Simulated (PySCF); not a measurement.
Gas-phase reaction: 4 SnF₃ + O₂ ⇌ SnO₂ + 3 SnF₄

Computed with PySCF and rigid-rotor harmonic-oscillator thermochemistry at 1 bar. † marks an energy on the PBE0/def2-TZVP geometry and frequencies; other levels use their own. Open shells (unrestricted): SnF₃ (multiplicity 2), O₂ (multiplicity 3); the rest are closed-shell singlets. Sn: scalar-relativistic def2 core potential, no spin-orbit coupling. SnF₃, SnO₂: computed as isolated molecules; such fragments, hydroxides, amides, oligomers or adducts are transient or little studied in the gas.

PBE/def2-SVP gives ΔH°(298 K) = -209 kJ.

Task: What do ωB97M-V/def2-TZVP†, HF/def2-TZVP†, PBE0/def2-TZVP give?

Result: ωB97M-V/def2-TZVP†: -310 kJ; HF/def2-TZVP†: -96 kJ; PBE0/def2-TZVP: -276 kJ. For scale, ΔH°(298 K) is -209 kJ at this level, -310 kJ at ωB97M-V/def2-TZVP†, and runs from -461 to -96 kJ over the 17 levels computed († marks an energy on the PBE0/def2-TZVP geometry).
